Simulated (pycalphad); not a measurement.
An equivalent pycalphad script:

```python
from pycalphad import Database, equilibrium, calculate, variables as v
import numpy as np
db = Database('COST507.tdb')
comps = ['W', 'AL', 'VA']
phases = ['AL12W', 'AL2W', 'AL4W', 'AL5W', 'AL77W23', 'AL7W3', 'BCC_A2', 'FCC_A1', 'LIQUID']
eq = equilibrium(db, comps, phases, {v.X('AL'): 0.0394, v.T: np.arange(3050, 499, -100), v.P: 101325, v.N: 1}, output=['HM', 'SM'])
```

Source of the numbers: pycalphad with the COST 507 light-alloy database (1999); pressure 1 atm. No gas phase is included, though pure Al would boil below 3050 K. These are 1990s assessments: newer ones move some temperatures and phases. Phase fractions are per mole of atoms.

Results at three of the temperatures:

```
T = 2450.00 K, P = 101325 Pa, N = 1 mol of atoms
G = -161093 J/mol, H = 62602 J/mol, S = 91.30 J/(mol K)  (SER reference)
chemical potentials (J/mol): W -160145, Al -184218
phase             fraction       x(W)      x(Al)
BCC_A2              1.0000     0.9606     0.0394
```

```
T = 2250.00 K, P = 101325 Pa, N = 1 mol of atoms
G = -143124 J/mol, H = 55697 J/mol, S = 88.37 J/(mol K)  (SER reference)
chemical potentials (J/mol): W -142244, Al -164594
phase             fraction       x(W)      x(Al)
BCC_A2              1.0000     0.9606     0.0394
```

```
T = 1750.00 K, P = 101325 Pa, N = 1 mol of atoms
G = -100898 J/mol, H = 39690 J/mol, S = 80.34 J/(mol K)  (SER reference)
chemical potentials (J/mol): W -100192, Al -118130
phase             fraction       x(W)      x(Al)
BCC_A2              1.0000     0.9606     0.0394
```

Changes of the phase set, refined by bisection:

| T (K) | phases above | phases below |
|---|---|---|
| 656.9 | BCC_A2 | AL4W + BCC_A2 |

Database names, with the compositions (at.%) that they take in these runs: AL4W: Al 80 W 20. BCC_A2 is bcc.
